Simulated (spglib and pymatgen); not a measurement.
```cif
data_Cd2Pt4Sr4
_chemical_formula_sum 'Sr4 Cd2 Pt4'
_space_group_name_H-M_alt 'Immm'
_space_group_IT_number 71
_space_group_name_Hall '-I 2 2'
_cell_length_a 4.56692
_cell_length_b 5.97809
_cell_length_c 9.16249
_cell_angle_alpha 90.000
_cell_angle_beta 90.000
_cell_angle_gamma 90.000
loop_
_atom_site_label
_atom_site_type_symbol
_atom_site_symmetry_multiplicity
_atom_site_Wyckoff_symbol
_atom_site_fract_x
_atom_site_fract_y
_atom_site_fract_z
_atom_site_occupancy
Sr1 Sr 4 j 0.00000 0.50000 0.20049 1
Cd1 Cd 2 a 0.00000 0.00000 0.00000 1
Pt1 Pt 4 h 0.00000 0.22608 0.50000 1
```

Question: List the strongest reflections for Cu Kα radiation (λ = 1.54184 Å).

Answer: Simulated powder pattern, Cu Kα, λ = 1.54184 Å (kinematic, ideal powder, no thermal factors, no anomalous dispersion; the 30 strongest lines at most, above 1 %, up to 2θ = 90°):

```json
[
 {"2θ (°)": "19.38", "d (Å)": "4.581", "I/Imax (%)": "56", "hkl": "(002)"},
 {"2θ (°)": "21.74", "d (Å)": "4.087", "I/Imax (%)": "31", "hkl": "(101)"},
 {"2θ (°)": "31.45", "d (Å)": "2.845", "I/Imax (%)": "54", "hkl": "(112)"},
 {"2θ (°)": "32.93", "d (Å)": "2.720", "I/Imax (%)": "9.4", "hkl": "(013)"},
 {"2θ (°)": "35.36", "d (Å)": "2.539", "I/Imax (%)": "34", "hkl": "(103)"},
 {"2θ (°)": "35.87", "d (Å)": "2.503", "I/Imax (%)": "31", "hkl": "(022)"},
 {"2θ (°)": "37.27", "d (Å)": "2.413", "I/Imax (%)": "100", "hkl": "(121)"},
 {"2θ (°)": "39.33", "d (Å)": "2.291", "I/Imax (%)": "23", "hkl": "(004)"},
 {"2θ (°)": "39.46", "d (Å)": "2.283", "I/Imax (%)": "34", "hkl": "(200)"},
 {"2θ (°)": "44.32", "d (Å)": "2.044", "I/Imax (%)": "14", "hkl": "(202)"},
 {"2θ (°)": "46.96", "d (Å)": "1.935", "I/Imax (%)": "21", "hkl": "(123)"},
 {"2θ (°)": "52.31", "d (Å)": "1.749", "I/Imax (%)": "4.8", "hkl": "(213)"},
 {"2θ (°)": "54.38", "d (Å)": "1.687", "I/Imax (%)": "19", "hkl": "(222)"},
 {"2θ (°)": "55.02", "d (Å)": "1.669", "I/Imax (%)": "9.9", "hkl": "(033)"},
 {"2θ (°)": "56.94", "d (Å)": "1.617", "I/Imax (%)": "16", "hkl": "(204)"},
 {"2θ (°)": "60.64", "d (Å)": "1.527", "I/Imax (%)": "6.4", "hkl": "(006)"},
 {"2θ (°)": "62.11", "d (Å)": "1.495", "I/Imax (%)": "7.2", "hkl": "(040)"},
 {"2θ (°)": "62.87", "d (Å)": "1.478", "I/Imax (%)": "33", "hkl": "(125)"},
 {"2θ (°)": "66.60", "d (Å)": "1.404", "I/Imax (%)": "6.0", "hkl": "(312)"},
 {"2θ (°)": "68.92", "d (Å)": "1.362", "I/Imax (%)": "5.1", "hkl": "(303)"},
 {"2θ (°)": "69.80", "d (Å)": "1.347", "I/Imax (%)": "9.7", "hkl": "(233)"},
 {"2θ (°)": "70.13", "d (Å)": "1.342", "I/Imax (%)": "16", "hkl": "(321)"},
 {"2θ (°)": "73.54", "d (Å)": "1.288", "I/Imax (%)": "6.0", "hkl": "(143)"},
 {"2θ (°)": "74.79", "d (Å)": "1.269", "I/Imax (%)": "7.0", "hkl": "(206)"},
 {"2θ (°)": "76.04", "d (Å)": "1.252", "I/Imax (%)": "5.2", "hkl": "(044)"},
 {"2θ (°)": "76.12", "d (Å)": "1.250", "I/Imax (%)": "8.0", "hkl": "(240)"},
 {"2θ (°)": "76.90", "d (Å)": "1.240", "I/Imax (%)": "5.1", "hkl": "(323)"},
 {"2θ (°)": "86.85", "d (Å)": "1.121", "I/Imax (%)": "8.6", "hkl": "(152)"},
 {"2θ (°)": "89.24", "d (Å)": "1.098", "I/Imax (%)": "7.3", "hkl": "(244)"},
 {"2θ (°)": "90.00", "d (Å)": "1.090", "I/Imax (%)": "13", "hkl": "(325)"}
]
```

Structure: Materials Project mp-1068157, relaxed with DFT. Analysis: spglib and pymatgen, 0.01 Å.
